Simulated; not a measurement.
The molecule NaMg, multiplicity 2 (lowest of 2S+1 = 2, 4 at CCSD(T)/def2-TZVPP on PBE0 minima; our sources give no spin for the ground state, which may be another).

The constants come from a fifth-degree fit in 1/R (seven points, main isotopes). In def2 and cc sets the state is the lowest found near the PBE0 minimum, followed along R.

Correlated levels freeze the inner cores; with def2 sets outer-core shells near the valence are correlated too.

Programs: an electronic-structure code (Gaussian orbitals).

Problem. What bond length and harmonic frequency does PBE/def2-TZVPP give, and what D_e (from each atom's lowest state at the same level)?

Solution. r_e = 3.377 Å, ω_e = 116 cm⁻¹, D_e = 0.23 eV.

Problem. What bond length and harmonic frequency does BHLYP/def2-TZVPP give, and what D_e (from each atom's lowest state at the same level)?

Solution. r_e = 3.517 Å, ω_e = 86 cm⁻¹, D_e = 0.08 eV.

Problem. What bond length and harmonic frequency does CCSD(T)/def2-QZVPP give, and what D_e (from each atom's lowest state at the same level)?

Solution. r_e = 3.455 Å, ω_e = 96 cm⁻¹, D_e = 0.13 eV.

The program is a code for electronic structure.
